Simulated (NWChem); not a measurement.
```json
[
 {"": "A", "SMILES": "F/C=C(/[SiH3])Cl", "formula": "C2H4ClFSi", "geometry optimised at": "B3LYP/6-31G* (spherical d)"},
 {"": "B", "SMILES": "C(/Cl)(F)=C\\[SiH3]", "formula": "C2H4ClFSi", "geometry optimised at": "B3LYP/6-31G* (spherical d)"},
 {"": "C", "SMILES": "COCC#C", "formula": "C4H6O", "geometry optimised at": "B3LYP/6-31G* (spherical d)"},
 {"": "D", "SMILES": "C(=O)B(C)C", "formula": "C3H7BO", "geometry optimised at": "B3LYP/6-31G* (spherical d)"}
]
```

**Question.** Rank by dipole moment, lowest first, as NWChem gives it at PBE/def2-TZVP. Flexible species stand in one conformer each, which need not be the lowest.

**Answer.** B (0.92 D), C (1.43 D), A (1.78 D), D (2.66 D)
